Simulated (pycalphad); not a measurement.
Source of the numbers: pycalphad with the COST 507 light-alloy database (1999); pressure 1 atm. The data set is of 1999 and partly superseded. Phase fractions are per mole of atoms.

### Question
Give the equilibrium state of Al-4.44Cu-4.74Li (at.%) at 480 K.

### Answer
fcc, fraction 0.824, with 0.03 Cu, 0.46 Li at.%; ALCULI_T1, fraction 0.174, with 25.0 Cu, 25.0 Li at.%; ALCULI_TB, fraction 0.002, with 32.0 Cu, 8.0 Li at.%.

### Question
Give the equilibrium state of Al-4.44Cu-4.74Li (at.%) at 900 K.

### Answer
liquid, fraction 0.838, with 5.2 Cu, 5.0 Li at.%; fcc, fraction 0.162, with 0.39 Cu, 3.3 Li at.%.

Database names, with the compositions (at.%) that they take in these runs: ALCULI_TB: Al 60 Cu 32 Li 8; ALCULI_T1: Al 50 Cu 25 Li 25.
